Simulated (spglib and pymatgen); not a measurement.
K₃SiN(OF₂)₃ in P6₃/mmc

```cif
data_F12K6N2O6Si2
_chemical_formula_sum 'K6 Si2 N2 O6 F12'
_space_group_name_H-M_alt 'P63/mmc'
_space_group_IT_number 194
_space_group_name_Hall '-P 6c 2c'
_cell_length_a 5.72195
_cell_length_b 5.72195
_cell_length_c 14.89029
_cell_angle_alpha 90.000
_cell_angle_beta 90.000
_cell_angle_gamma 120.000
loop_
_atom_site_label
_atom_site_type_symbol
_atom_site_symmetry_multiplicity
_atom_site_Wyckoff_symbol
_atom_site_fract_x
_atom_site_fract_y
_atom_site_fract_z
_atom_site_occupancy
K1 K 4 f 0.66667 0.33333 0.08798 1
K2 K 2 b 0.00000 0.00000 0.25000 1
Si1 Si 2 a 0.00000 0.00000 0.00000 1
N1 N 2 c 0.33333 0.66667 0.25000 1
O1 O 6 h 0.07704 0.53852 0.25000 1
F1 F 12 k 0.14164 0.28328 0.06661 1
```

Task: Decompose the zone-centre vibrations into irreducible representations and say which are IR or Raman active.

Result: Point group 6/mmm, 28 atoms in the primitive cell, 84 modes. Γ = 4A1g + 2A2g + 6B1g + B2g + 5E1g + 8E2g + A1u + 7A2u + 2B1u + 5B2u + 9E1u + 6E2u. Acoustic: A2u + E1u. IR active: 6A2u + 8E1u. Raman active: 4A1g + 5E1g + 8E2g. Silent: 2A2g + 6B1g + B2g + A1u + 2B1u + 5B2u + 6E2u. (Labels as in phonopy's character tables, standard setting.)

Structure: Materials Project mp-6872, relaxed with DFT. Analysis: spglib and pymatgen, 0.01 Å.
